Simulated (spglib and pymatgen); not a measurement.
Space group R-3m, hexagonal axes (No. 166); a = 3.7285 Å, b = 3.7285 Å, c = 26.6901 Å, α = 90.00°, β = 90.00°, γ = 120.00°

```csv
atom,site,symmetry,x,y,z
Nd,3a,-3m,0.0000,0.0000,0.0000
Nd,6c,3m,0.0000,0.0000,0.2225
```

Question: List the strongest reflections for Cu Kα radiation (λ = 1.54184 Å).

Answer: Simulated powder pattern, Cu Kα, λ = 1.54184 Å (kinematic, ideal powder, no thermal factors, no anomalous dispersion; the 30 strongest lines at most, above 1 %, up to 2θ = 90°):

| 2θ (°) | I/Imax (%) | hkl |
|---|---|---|
| 27.83 | 36 | (1 0 -1 1) |
| 28.44 | 15 | (0 1 -1 2) |
| 30.14 | 49 | (0009) |
| 30.76 | 100 | (1 0 -1 4) |
| 32.40 | 86 | (0 1 -1 5) |
| 36.46 | 7.5 | (1 0 -1 7) |
| 38.81 | 16 | (0 1 -1 8) |
| 44.02 | 9.9 | (1 0 -1 10) |
| 46.84 | 3.8 | (0 1 -1 11) |
| 48.85 | 38 | (1 1 -2 0) |
| 52.84 | 22 | (1 0 -1 13) |
| 56.02 | 17 | (0 1 -1 14) |
| 57.16 | 4.8 | (0 2 -2 1) |
| 58.48 | 44 | (1 1 -2 9) |
| 58.85 | 16 | (0 2 -2 4) |
| 59.85 | 15 | (2 0 -2 5) |
| 62.65 | 6.0 | (0 0 0 18) |
| 64.07 | 3.5 | (2 0 -2 8) |
| 66.19 | 3.4 | (0 1 -1 17) |
| 67.84 | 2.7 | (0 2 -2 10) |
| 74.81 | 7.8 | (0 2 -2 13) |
| 77.47 | 6.8 | (2 0 -2 14) |
| 78.45 | 3.8 | (2 1 -3 1) |
| 79.91 | 13 | (2 1 -3 4) |
| 80.78 | 12 | (1 2 -3 5) |
| 83.26 | 16 | (1 1 -2 18) |
| 84.54 | 3.3 | (1 2 -3 8) |
| 85.50 | 5.8 | (1 0 -1 22) |
| 87.99 | 2.8 | (2 1 -3 10) |
| 89.81 | 4.8 | (0 1 -1 23) |

Coordinates from mp-974788 of the Materials Project (computed, not measured). Worked out with spglib and pymatgen to 0.01 Å.
